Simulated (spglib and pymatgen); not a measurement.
Space group Pm-3m (No. 221); a = b = c = 5.0118 Å, α = β = γ = 90.00°

```csv
atom,site,symmetry,x,y,z
La,1a,m-3m,0.0000,0.0000,0.0000
Bi,3c,4/mm.m,0.0000,0.5000,0.5000
```

In a 2×2×2 supercell of the conventional cell, repeated periodically, the La atom at (0.0000, 0.0000, 0.0000) of the first cell is replaced by Sc; no atom relaxes.

Task: Give the symmetry of the changed crystal and its independent sites.

Result: Cubic, point group m-3m (order 48, from 48), Pearson symbol cP32. Sites in one of the equivalent settings:

Space group Pm-3m (No. 221); a = b = c = 10.024 Å, α = β = γ = 90.00°

| atom | site | symmetry | x | y | z |
|---|---|---|---|---|---|
| Sc | 1a | m-3m | 0.0000 | 0.0000 | 0.0000 |
| La | 3d | 4/mm.m | 0.0000 | 0.0000 | 0.5000 |
| La | 3c | 4/mm.m | 0.0000 | 0.5000 | 0.5000 |
| La | 1b | m-3m | 0.5000 | 0.5000 | 0.5000 |
| Bi | 12i | m.m2 | 0.0000 | 0.2500 | 0.2500 |
| Bi | 12j | m.m2 | 0.2500 | 0.2500 | 0.5000 |

Structure: Materials Project mp-867248, relaxed with DFT. By spglib and pymatgen, symprec 0.01 Å.
